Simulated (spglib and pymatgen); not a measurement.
The cell below is in an arbitrary setting: basis, origin, orientation and order of atoms are not standard.

```
CELL_PARAMETERS angstrom
     -2.54921    -1.47179    18.34354
      5.09842     0.00000     0.00000
      2.54921     1.47179     9.17177
ATOMIC_POSITIONS crystal
  Nb 0.96521 0.88451 0.39371
  Nb 0.05494 0.88451 0.48345
  Nb 0.34558 0.88451 0.77409
  Nb 0.67456 0.88451 0.10307
  Nb 0.16007 0.88451 0.58858
  Nb 0.86008 0.88451 0.28858
  Zn 0.09589 0.37691 0.53959
  Zn 0.60349 0.39210 0.52440
  Zn 0.92425 0.39210 0.33757
  Zn 0.60349 0.88451 0.52440
  Zn 0.51007 0.88451 0.93858
  Zn 0.41666 0.88451 0.35276
  Zn 0.41666 0.37691 0.35276
```

Problem. Determine the space group and list the independent atoms.

Solution. Trigonal, point group -3m, Pearson symbol hR13; the primitive cell holds 13 atoms. Sites, in one of the equivalent choices of origin:

Space group R-3m, hexagonal axes (No. 166); a = b = 5.098 Å, c = 27.515 Å, α = β = 90.00°, γ = 120.00°

| atom | site | symmetry | x | y | z |
|---|---|---|---|---|---|
| Nb | 6c | 3m | 0.0000 | 0.0000 | 0.1645 |
| Nb | 6c | 3m | 0.0000 | 0.0000 | 0.3500 |
| Nb | 6c | 3m | 0.0000 | 0.0000 | 0.4551 |
| Zn | 3a | -3m | 0.0000 | 0.0000 | 0.0000 |
| Zn | 18h | .m | 0.3384 | 0.1692 | 0.0758 |

Structure: Materials Project mp-1104372, relaxed with DFT. Analysis: spglib and pymatgen, 0.01 Å.
